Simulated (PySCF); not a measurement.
Gas-phase reaction: 2 NH3 + c-Si3H6 = SiH2(NH2)2 + Si2H6

Method: PySCF energies plus ideal-gas RRHO corrections (1 bar). † marks an energy on the PBE0/def2-TZVP geometry and frequencies; other levels use their own. MP2 and CCSD(T) freeze the core. 6-31G* has spherical d functions here. All species are closed-shell singlets. B3LYP is the form with VWN-RPA correlation. c-Si3H6, SiH2(NH2)2: computed as isolated molecules; such fragments, hydroxides, amides, oligomers or adducts are transient or little studied in the gas. MP2 isn't extrapolated to the basis-set limit. CCSD(T) isn't extrapolated to the basis-set limit.

```csv
level,"ΔH°(298 K), kJ"
B3LYP/6-31G*,(withheld)
CCSD(T)/def2-TZVPP†,-247
M06-2X/def2-TZVP†,-267
MP2/def2-TZVPP†,-258
PBE/def2-TZVP†,(withheld)
PBE0/def2-SVP†,(withheld)
```

### Question
What belongs in the gaps?

### Answer

- B3LYP/6-31G*, ΔH°(298 K), kJ: -248
- PBE/def2-TZVP†, ΔH°(298 K), kJ: -209
- PBE0/def2-SVP†, ΔH°(298 K), kJ: -224
